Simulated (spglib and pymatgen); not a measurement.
```cif
data_Fe4Si4Sm2
_chemical_formula_sum 'Sm2 Fe4 Si4'
_space_group_name_H-M_alt 'I4/mmm'
_space_group_IT_number 139
_space_group_name_Hall '-I 4 2'
_cell_length_a 3.98671
_cell_length_b 3.98671
_cell_length_c 9.56350
_cell_angle_alpha 90.000
_cell_angle_beta 90.000
_cell_angle_gamma 90.000
loop_
_atom_site_label
_atom_site_type_symbol
_atom_site_symmetry_multiplicity
_atom_site_Wyckoff_symbol
_atom_site_fract_x
_atom_site_fract_y
_atom_site_fract_z
_atom_site_occupancy
Sm1 Sm 2 a 0.00000 0.00000 0.00000 1
Fe1 Fe 4 d 0.00000 0.50000 0.25000 1
Si1 Si 4 e 0.00000 0.00000 0.35954 1
```

How many optical modes are there at Γ, of which symmetry, and which show in IR and Raman spectra?

Point group 4/mmm, 5 atoms in the primitive cell, 15 modes. Γ = A1g + B1g + 2Eg + 3A2u + 3Eu. Acoustic: A2u + Eu. IR active: 2A2u + 2Eu. Raman active: A1g + B1g + 2Eg. Silent: none. (Labels as in phonopy's character tables, standard setting.)

Structure: Materials Project mp-567859, relaxed with DFT. Worked out with spglib and pymatgen to 0.01 Å.
